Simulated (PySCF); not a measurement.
Gas-phase reaction: 3 WO2F2 → WF6 + 2 WO3

Method: PySCF energies plus ideal-gas RRHO corrections (1 bar). † marks an energy on the PBE0/def2-TZVP geometry and frequencies; other levels use their own. All species are closed-shell singlets. W: scalar-relativistic def2 core potential, no spin-orbit coupling. WO2F2: computed as isolated molecules; such fragments, hydroxides, amides, oligomers or adducts are transient or little studied in the gas.

PBE0/def2-SVP† gives ΔH°(298 K) = 577 kJ.

Q: What do PBE0/def2-QZVP†, r2SCAN/def2-TZVP†, PBE/def2-SVP give?

A: PBE0/def2-QZVP†: 598 kJ; r2SCAN/def2-TZVP†: 567 kJ; PBE/def2-SVP: 525 kJ. For scale, ΔH°(298 K) is 577 kJ at this level, 609 kJ at ωB97M-V/def2-TZVP†, and runs from 151 to 687 kJ over the 17 levels computed.
